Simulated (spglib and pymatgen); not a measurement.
Space group Cc (No. 9); a = 15.4755 Å, b = 13.8470 Å, c = 10.2451 Å, α = 90.00°, β = 98.58°, γ = 90.00°

```csv
atom,site,symmetry,x,y,z
Rb,4a,1,0.4342,0.0778,0.0689
Rb,4a,1,0.0684,0.0796,0.4853
Rb,4a,1,0.3198,0.4324,0.3145
Nb,4a,1,0.0211,0.2268,0.0864
Nb,4a,1,0.2037,0.7058,0.4008
As,4a,1,0.2882,0.1606,0.6399
Se,4a,1,0.1197,0.5444,0.3405
Se,4a,1,0.1478,0.2516,0.2862
Se,4a,1,0.1865,0.1653,0.1010
Se,4a,1,0.4399,0.1600,0.7415
Se,4a,1,0.0286,0.2050,0.8323
Se,4a,1,0.2182,0.6845,0.1478
Se,4a,1,0.4526,0.5821,0.1446
Se,4a,1,0.4148,0.1947,0.3952
Se,4a,1,0.3513,0.6704,0.4855
Se,4a,1,0.2160,0.1061,0.8268
Se,4a,1,0.1254,0.3987,0.0617
```

**Question.** Decompose the zone-centre vibrations into irreducible representations and say which are IR or Raman active.

**Answer.** Point group m, 34 atoms in the primitive cell, 102 modes. Γ = 51A' + 51A''. Acoustic: 2A' + A''. IR active: 49A' + 50A''. Raman active: 49A' + 50A''. Silent: none. (Labels as in phonopy's character tables, standard setting.)

Coordinates from mp-683902 of the Materials Project (computed, not measured). Worked out with spglib and pymatgen to 0.01 Å.
